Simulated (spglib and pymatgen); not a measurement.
**Eu2Cu4Si3Ge in P4mm**

Space group P4mm (No. 99); a = b = 4.1417 Å, c = 9.9088 Å, α = β = γ = 90.00°

```json
[
 {"atom": "Eu", "site": "1a", "symmetry": "4mm", "x": "0.0000", "y": "0.0000", "z": "0.9971"},
 {"atom": "Eu", "site": "1b", "symmetry": "4mm", "x": "0.5000", "y": "0.5000", "z": "0.5010"},
 {"atom": "Si", "site": "1a", "symmetry": "4mm", "x": "0.0000", "y": "0.0000", "z": "0.6214"},
 {"atom": "Si", "site": "1a", "symmetry": "4mm", "x": "0.0000", "y": "0.0000", "z": "0.3798"},
 {"atom": "Si", "site": "1b", "symmetry": "4mm", "x": "0.5000", "y": "0.5000", "z": "0.8714"},
 {"atom": "Cu", "site": "2c", "symmetry": "2mm.", "x": "0.0000", "y": "0.5000", "z": "0.2565"},
 {"atom": "Cu", "site": "2c", "symmetry": "2mm.", "x": "0.0000", "y": "0.5000", "z": "0.7488"},
 {"atom": "Ge", "site": "1b", "symmetry": "4mm", "x": "0.5000", "y": "0.5000", "z": "0.1187"}
]
```

The cell is strained by -3 % along [010]; perpendicular directions and fractional coordinates are kept.

### Question
What space group results, and how do the sites split?

### Answer
Orthorhombic, point group mm2 (order 4, from 8), Pearson symbol oP10. (No energy is implied.) Sites in one of the equivalent settings:

Space group Pmm2 (No. 25); a = 4.017 Å, b = 4.142 Å, c = 9.909 Å, α = β = γ = 90.00°

```json
[
 {"atom": "Eu", "site": "1a", "symmetry": "mm2", "x": "0.0000", "y": "0.0000", "z": "0.0029"},
 {"atom": "Eu", "site": "1d", "symmetry": "mm2", "x": "0.5000", "y": "0.5000", "z": "0.4990"},
 {"atom": "Si", "site": "1a", "symmetry": "mm2", "x": "0.0000", "y": "0.0000", "z": "0.3786"},
 {"atom": "Si", "site": "1a", "symmetry": "mm2", "x": "0.0000", "y": "0.0000", "z": "0.6202"},
 {"atom": "Si", "site": "1d", "symmetry": "mm2", "x": "0.5000", "y": "0.5000", "z": "0.1286"},
 {"atom": "Cu", "site": "1c", "symmetry": "mm2", "x": "0.5000", "y": "0.0000", "z": "0.7435"},
 {"atom": "Cu", "site": "1b", "symmetry": "mm2", "x": "0.0000", "y": "0.5000", "z": "0.7435"},
 {"atom": "Cu", "site": "1b", "symmetry": "mm2", "x": "0.0000", "y": "0.5000", "z": "0.2512"},
 {"atom": "Cu", "site": "1c", "symmetry": "mm2", "x": "0.5000", "y": "0.0000", "z": "0.2512"},
 {"atom": "Ge", "site": "1d", "symmetry": "mm2", "x": "0.5000", "y": "0.5000", "z": "0.8813"}
]
```

Structure: Materials Project mp-1225406, relaxed with DFT. By spglib and pymatgen, symprec 0.01 Å.
